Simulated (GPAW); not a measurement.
Worked example: self-consistent single point of the (110) slab of Nb (cut from a parent of space group no. 229; 3 atoms in the cell) in GPAW.

Method of the run: PBE, GPAW PAW datasets PBE (gpaw-data 1.0.1) (plane waves; GPAW 25.7.0).

The change in words: vacuum of 7 angstrom (first run: 14 Å). Reference geometry:
```yaml
crystal:
  lattice:
    - [2.87217, 0.00000, 0.00000]
    - [-3.82956, 2.70791, 0.00000]
    - [0.00000, 0.00000, 18.69019]
  atoms:
    - { symbol: Nb, position: [0.00000, 0.00000, 0.37453] }
    - { symbol: Nb, position: [0.00000, 0.50000, 0.50000] }
    - { symbol: Nb, position: [0.00000, 0.00000, 0.62547] }
```

Reference input (self-consistent single point, DFT PBE, plane waves, GPAW PAW datasets PBE (gpaw-data 1.0.1)): mode = pw; ecut = 550 eV; xc = PBE; kpts = 9 9 1; mesh shift (steps) = 0 0 0; occupations.name = fermi-dirac; occupations.width = 0.1 eV; nbands = -9; symmetry.symmorphic = false; symmetry.tolerance = 0.0005; maxiter = 150. This run's input differs from it in these lines:

```diff
@@ -7,6 +7,6 @@
                     [-3.829564, 2.707911, 0.000000],
-                    [0.000000, 0.000000, 18.690194]],
-              scaled_positions=[[0.000000, 0.000000, 0.374528],
+                    [0.000000, 0.000000, 11.690192]],
+              scaled_positions=[[0.000000, 0.000000, 0.299396],
                                 [1.000000, 0.500000, 0.500000],
-                                [1.000000, 1.000000, 0.625472]],
+                                [1.000000, 1.000000, 0.700604]],
               pbc=True)
```

The program printed (abridged):

```
     iter     time        total  log10-change:
                         energy   eigst   dens
iter:   1 --:--:--   -31.445249
iter:   2 --:--:--   -30.628047   -0.92  -1.06
iter:   3 --:--:--   -30.110536   -1.34  -1.13
iter:   4 --:--:--   -29.100659   -0.64  -1.19
iter:   5 --:--:--   -29.083513   -1.28  -1.61
iter:   6 --:--:--   -29.016500   -1.85  -1.76
iter:   7 --:--:--   -29.018990   -2.17  -1.89
iter:   8 --:--:--   -28.979980   -2.31  -2.13
iter:   9 --:--:--   -28.972987   -2.84  -2.30
iter:  10 --:--:--   -28.972953c  -3.88  -2.79
iter:  11 --:--:--   -28.972664c  -4.71  -2.82
iter:  12 --:--:--   -28.972392c  -4.93  -2.91
   [... lines left out ...]
iter:  14 --:--:--   -28.972230c  -4.99  -3.21
iter:  15 --:--:--   -28.972164c  -5.78  -3.29
iter:  16 --:--:--   -28.972072c  -5.75  -3.39
iter:  17 --:--:--   -28.971908c  -4.77  -3.49
iter:  18 --:--:--   -28.971903c  -5.71  -4.00c
iter:  19 --:--:--   -28.971906c  -6.82  -4.03c
iter:  20 --:--:--   -28.971924c  -6.24  -4.05c
iter:  21 --:--:--   -28.971911c  -6.53  -4.05c
iter:  22 --:--:--   -28.971909c  -6.99  -4.19c
iter:  23 --:--:--   -28.971913c  -7.05  -4.21c
iter:  24 --:--:--   -28.971914c  -6.97  -4.27c
iter:  25 --:--:--   -28.971920c  -7.28  -4.38c
iter:  26 --:--:--   -28.971920c  -8.22c -4.59c
Converged after 26 iterations.

Dipole moment: (0.000000, 0.000000, -0.000000) |e|*Ang

Energy contributions relative to reference atoms: (reference = -311718.443367)

Kinetic:        -18.801068
Potential:       +2.969813
External:        +0.000000
XC:             -12.981521
Entropy (-ST):   -0.137959
Local:           -0.090164
SIC:             +0.000000
--------------------------
Free energy:    -29.040900
Extrapolated:   -28.971920

Showing only first 2 kpts
 Kpt  Band  Eigenvalues  Occupancy
  0    17      4.82841    1.97545
  0    18      4.96294    1.90892
  0    19      5.12438    1.61325
  0    20      5.43705    0.30933

  1    17      4.93317    1.93157
  1    18      4.93710    1.92893
  1    19      5.41323    0.37684
  1    20      5.58664    0.07876

Fermi level: 5.26720

No gap
No difference between direct/indirect transitions
Energy (eV): -28.97192

Forces in eV/Ang:
  0 Nb    0.00000   -0.00000    0.40740
  1 Nb   -0.00000    0.00000    0.00000
  2 Nb    0.00000   -0.00000   -0.40740

Stress tensor:
     0.053136    -0.004898     0.000000
    -0.004898     0.049673     0.000000
     0.000000     0.000000     0.024029
Stress (GPa, Voigt): [ 8.5134  7.9585  3.8498  0.      0.     -0.7847]
```

The run converged in 26 iterations. GPAW prints stress with tension positive. Against the reference run the free energy drops by 6.0 meV/atom and the largest force goes from 0.425 to 0.407 eV/Å. The full log also holds: “site-packages/gpaw/utilities/gpts.py:44: UserWarning: Initial realspace grid (16,27,64) inconsistent with symmetries.”. The full log also holds: “site-packages/gpaw/utilities/gpts.py:71: UserWarning: Using symmetrized grid: (27,27,64).”.

The starting cell has typed, rounded lattice constants, without a prior relaxation at this level. The slab is cut from that crystal, and its faces are unrelaxed. Its lattice was rescaled by up to half a per cent. Spin polarisation is off.

Cost on one core of a shared machine: roughly 3 min.
